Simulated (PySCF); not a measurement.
Isomers of CH5BSi. Isolated molecules, 0 K electronic values unless said otherwise. One relaxed conformer stands for each flexible species; it need not be the lowest. Strings in code marks are SMILES.

Method: r2SCAN-D4/def2-TZVP (PySCF). Delta-SCF ions had no search for a lower state. Excitations are Tamm–Dancoff values on a coarser integration grid. The basis has no diffuse functions, so Rydberg states are missing or too high.

```csv
species,vertical ionisation energy (Delta-SCF) (eV),S1 excitation (TDA) (eV),LUMO (eV),S1 oscillator strength
`[SiH2]1BC1`,[?],4.40,-2.16,0.037
`[H]/B=C\[SiH3]`,[?],4.21,-1.89,0.005
`[H]/B=[SiH]/C`,7.45,1.39,-3.28,0.000
`BC=[SiH2]`,[?],[?],-2.99,[?]
`C=[SiH]B`,8.82,4.21,-3.65,[?]
`C=B[SiH3]`,8.84,3.15,-2.62,0.000
`CB=[SiH2]`,[?],2.10,-2.83,0.000
```

Some entries are withheld; supply them.


- `[SiH2]1BC1`, vertical ionisation energy (Delta-SCF) (eV): 9.02
- `[H]/B=C\[SiH3]`, vertical ionisation energy (Delta-SCF) (eV): 9.15
- `BC=[SiH2]`, vertical ionisation energy (Delta-SCF) (eV): 9.47
- `BC=[SiH2]`, S1 excitation (TDA) (eV): 4.38
- `BC=[SiH2]`, S1 oscillator strength: 0.000
- `C=[SiH]B`, S1 oscillator strength: 0.345
- `CB=[SiH2]`, vertical ionisation energy (Delta-SCF) (eV): 7.61
